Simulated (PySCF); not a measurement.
Gas-phase reaction: 4 SiHF₂ → SiH₄ + SiF₄ + 2 SiF₂

Energies from PySCF (xtb for GFN2), thermal terms from the rigid-rotor harmonic-oscillator model, ideal gas at 1 bar. † marks an energy on the PBE0/def2-TZVP geometry and frequencies; other levels use their own. MP2 and CCSD(T) freeze the core. Open shells (unrestricted): SiHF₂ (multiplicity 2); the rest are closed-shell singlets. GFN2 has no spin-polarisation term. SiHF₂: computed as isolated molecules; such fragments, hydroxides, amides, oligomers or adducts are transient or little studied in the gas. MP2 isn't extrapolated to the basis-set limit; its ΔH°(298 K) is -466.4 kJ in def2-SVP and -459.5 kJ in def2-TZVPP. CCSD(T) isn't extrapolated to the basis-set limit; its ΔH°(298 K) is -497.4 kJ in def2-SVP and -489.6 kJ in def2-TZVPP. The harmonic model lacks anharmonicity and excited electronic states, which grow with temperature; levels with a mode under 35 cm⁻¹ are left out.

```
level               ΔE electronic, kJ  ΔH°(298 K), kJ  ΔS°(298 K), J/K  ΔG°(1400 K), kJ
------------------  -----------------  --------------  ---------------  ---------------
CCSD(T)/def2-SVP†                -500            -497              -86             -377
GFN2-xTB                         -416            -414              -87             -289
M06-2X/def2-TZVP†                -458            -455              -86             -335
MP2/def2-SVP†                    -469            -466              -86             -346
MP2/def2-TZVPP†                  -462            -460              -86             -339
PBE0/def2-QZVP†                  -425            -422              -86             -302
PBE0/def2-SVP†                   -442            -439              -86             -318
PBE0/def2-TZVP                   -428            -425              -86             -304
r2SCAN/def2-TZVP†                -399            -396              -86             -276
ωB97M-V/def2-TZVP†               -523            -520              -86             -399
ωB97X-V/def2-TZVP†               -476            -473              -86             -352
```
ΔH° is lowest at ωB97M-V/def2-TZVP† and highest at r2SCAN/def2-TZVP†. No reference value is set beside these.
